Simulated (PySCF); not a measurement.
Gas-phase reaction: SiH2(NH2)2 + 2 N = H2SiNH + 3 NH

Method: PySCF energies plus ideal-gas RRHO corrections (1 bar). † marks an energy on the PBE0/def2-TZVP geometry and frequencies; other levels use their own. 6-31G* has spherical d functions here. Open shells (unrestricted): N (multiplicity 4), NH (multiplicity 3); the rest are closed-shell singlets. SiH2(NH2)2, H2SiNH: computed as isolated molecules; such fragments, hydroxides, amides, oligomers or adducts are transient or little studied in the gas.

ωB97M-V/def2-TZVP† gives ΔH°(298 K) = 437 kJ.

What do HF/6-31G*, r2SCAN/def2-TZVP†, HF/def2-TZVP† give?

HF/6-31G*: 468 kJ; r2SCAN/def2-TZVP†: 420 kJ; HF/def2-TZVP†: 466 kJ. For scale, ΔH°(298 K) is 437 kJ at this level, 441 kJ at ωB97X-V/def2-TZVP†, and runs from 222 to 487 kJ over the 20 levels computed.
